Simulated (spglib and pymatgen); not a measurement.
Film: V3GeN, Cmcm (No. 63), a = 3.0310 Å, b = 10.0160 Å, c = 7.7470 Å, α = β = γ = 90.00°.

Substrate: ZnO, P6₃mc (No. 186), a = b = 3.2373 Å, c = 5.2221 Å, α = β = 90.00°, γ = 120.00°; face (110).

### Question
Find a small coincidence cell for low-index faces of V3GeN on ZnO (110), and its misfit.

### Answer
Several could match; the one computed here: lattice matching after Zur and McGill, cells up to 250 Å², about 3 % in length and 1 % in angle, strain as put on the film; geometry alone, chemistry at the interface ignored.

| film face | film meshes | substrate meshes | area (Å²) | side 1 (Å) | side 2 (Å) | angle (°) | strain 1 (%) | strain 2 (%) |
|---|---|---|---|---|---|---|---|---|
| (100) | none | – | – | – | – | – | – | – |
| (010) | none | – | – | – | – | – | – | – |
| (001) | none | – | – | – | – | – | – | – |
| (110) | 5 | 7 | 205.0 | 5.22 | 39.25 | 90.0 | -0.2 | +1.3 |

ZnO: Coordinates from mp-2133 of the Materials Project (computed, not measured).

Coordinates from mp-1079695 of the Materials Project (computed, not measured). By spglib and pymatgen, symprec 0.01 Å.
